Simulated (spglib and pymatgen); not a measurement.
Sm(BOs)2: a form to analyse

```
CELL_PARAMETERS angstrom
      0.00000     4.51889     4.96708
      3.32098     0.00000     4.96708
      3.32098     4.51889     0.00000
ATOMIC_POSITIONS crystal
  Sm 0.00000 0.00000 0.00000
  Sm 0.25000 0.25000 0.25000
  B  0.68728 0.31272 0.68728
  B  0.31272 0.68728 0.31272
  B  0.56272 0.93728 0.56272
  B  0.93728 0.56272 0.93728
  Os 0.61236 0.61236 0.88764
  Os 0.88764 0.88764 0.61236
  Os 0.63764 0.63764 0.36236
  Os 0.36236 0.36236 0.63764
```

**Question.** Compute the reciprocal basis b1, b2, b3 (a_i·b_j = 2π δ_ij).

**Answer.** rows in 1/Å:
```
-0.9460   0.6952   0.6325
 0.9460  -0.6952   0.6325
 0.9460   0.6952  -0.6325
```

Zone volume 1.664 Å⁻³.

**Question.** How many irreducible k-points remain of a Γ-centred 10×10×10 mesh, with time reversal?

**Answer.** 171 of 1000.

Structure: Materials Project mp-978678, relaxed with DFT. By spglib and pymatgen, symprec 0.01 Å.
